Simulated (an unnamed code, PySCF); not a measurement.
The pair A = AsH3 (SMILES [AsH3]) (first 4 atoms), B = C2H6O (SMILES CCO); geometry from B3LYP-D3(BJ)/def2-TZVP.
(charge 0, multiplicity 1):
```xyz
13

As     0.2178     1.0026     0.7324
H     -1.2142     1.5007     0.8478
H     -0.2243    -0.3807     0.2761
H      0.3466     1.5029    -0.7079
C      1.1429    -0.9099     4.2137
C     -0.0798    -0.0174     4.3272
O     -1.0648    -0.3032     3.3344
H      1.8869    -0.6408     4.9670
H      1.5974    -0.8116     3.2272
H      0.8780    -1.9596     4.3694
H     -0.5185    -0.0911     5.3296
H      0.1946     1.0253     4.1638
H     -1.3124    -1.2315     3.4060
```

Frozen-core correlation. Filled d and f shells under p-block atoms count as core.

Programs: unnamed code; PySCF for the dispersion terms.

The monomers are drawn apart, rigid, along the line of their centres of mass. Counterpoise-corrected interaction energies (kcal/mol):

| level | R = 4.813 Å | R = 6.085 Å |
|---|---|---|
| PBE/def2-TZVPPD | -0.4965 | -0.1125 |
| PBE-D3(BJ)/def2-TZVPPD | -0.9101 | -0.2231 |
| wB97M-V/def2-TZVPPD | -0.7933 | -0.2108 |
| CCSD(T)/aug-cc-pVDZ | -0.7870 | -0.2115 |

Question: R is the distance of the centres of mass. Find the local exponent m of E ∝ R⁻ᵐ between the two points.

Answer: 
m = ln(E₁/E₂)/ln(R₂/R₁): PBE/def2-TZVPPD 6.3; PBE-D3(BJ)/def2-TZVPPD 6.0; wB97M-V/def2-TZVPPD 5.6; CCSD(T)/aug-cc-pVDZ 5.6. For scale, two fixed dipoles give m = 3, dipole and quadrupole 4, quadrupoles 5, and dispersion or dipole-induced dipole 6 at long range; at these distances several terms mix, and what is left of overlap and damping shifts m, so it need not match one of them.
